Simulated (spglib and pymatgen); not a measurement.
PdSeO₃: monoclinic, a = 6.9504 Å, b = 7.0327 Å, c = 7.0468 Å, α = 90.00°, β = 118.27°, γ = 90.00°.

Q: Compute d for (2 -2 3) and (-1 0 3) and their interplanar angle.

A: d(2 -2 3) = 1.324 Å, d(-1 0 3) = 2.322 Å, angle between normals 48.0°; both lie in the zone [-6 -9 -2].

Q: Compute d for (-2 3 -1) and (1 1 -2) and their interplanar angle.

A: d(-2 3 -1) = 1.656 Å, d(1 1 -2) = 3.148 Å, angle between normals 59.8°; both lie in the zone [-1 -1 -1].

Q: Give the spacings of the planes (012) and (231) and the angle between them.

A: d(012) = 2.839 Å, d(231) = 1.656 Å, angle between normals 40.2°; both lie in the zone [-5 4 -2].

Coordinates from mp-546684 of the Materials Project (computed, not measured). By spglib and pymatgen, symprec 0.01 Å.
